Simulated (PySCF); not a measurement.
Gas-phase reaction: 2 AlCl2NH2 + Al2F6 + 4 H ⇌ 4 AlH2Cl + 2 NF3

Computed with PySCF (xtb for GFN2) and rigid-rotor harmonic-oscillator thermochemistry at 1 bar. S°(298 K) at PBE0/def2-TZVP differs from the NASA 1993 table for Al2F6 (+7 J/mol/K); whether the harmonic model or the table's entry is off was not settled. † marks an energy on the PBE0/def2-TZVP geometry and frequencies; other levels use their own. CCSD(T) freezes the core. 6-31G* has spherical d functions here. Open shells (unrestricted): H (multiplicity 2); the rest are closed-shell singlets. GFN2 has no spin-polarisation term. B3LYP is the form with VWN-RPA correlation. AlCl2NH2, AlH2Cl: computed as isolated molecules; such fragments, hydroxides, amides, oligomers or adducts are transient or little studied in the gas. CCSD(T) isn't extrapolated to the basis-set limit. The harmonic model lacks anharmonicity and excited electronic states, which grow with temperature; levels with a mode under 35 cm⁻¹ are left out. Soft modes under 120 cm⁻¹ make the harmonic entropy rough for Al2F6.

ΔH° and ΔS° at 298 K: B3LYP/6-31G* 1762 kJ, 39 J/K; B3LYP/def2-TZVP† 1835 kJ, 34 J/K; BLYP/def2-TZVP† 1733 kJ, 34 J/K; CCSD(T)/def2-SVP† 1942 kJ, 34 J/K; GFN2-xTB 1122 kJ, 10 J/K; M06-2X/def2-TZVP† 2013 kJ, 34 J/K.

Question: With the heat capacities included, give log10 K (1 bar) at 600, 1000, 1200, 1400, 1800 K from B3LYP/6-31G*, B3LYP/def2-TZVP†, BLYP/def2-TZVP†, CCSD(T)/def2-SVP†, GFN2-xTB, M06-2X/def2-TZVP†.

Answer: 
| T (K) | B3LYP/6-31G* | B3LYP/def2-TZVP† | BLYP/def2-TZVP† | CCSD(T)/def2-SVP† | GFN2-xTB | M06-2X/def2-TZVP† |
|---|---|---|---|---|---|---|
| 600 | -152.1 | -158.8 | -149.9 | -168.0 | -98.0 | -174.2 |
| 1000 | -91.8 | -95.9 | -90.6 | -101.4 | -59.9 | -105.2 |
| 1200 | -76.8 | -80.3 | -75.8 | -84.9 | -50.5 | -88.0 |
| 1400 | -66.1 | -69.2 | -65.4 | -73.1 | -43.8 | -75.8 |
| 1800 | -52.0 | -54.4 | -51.5 | -57.5 | -34.9 | -59.6 |
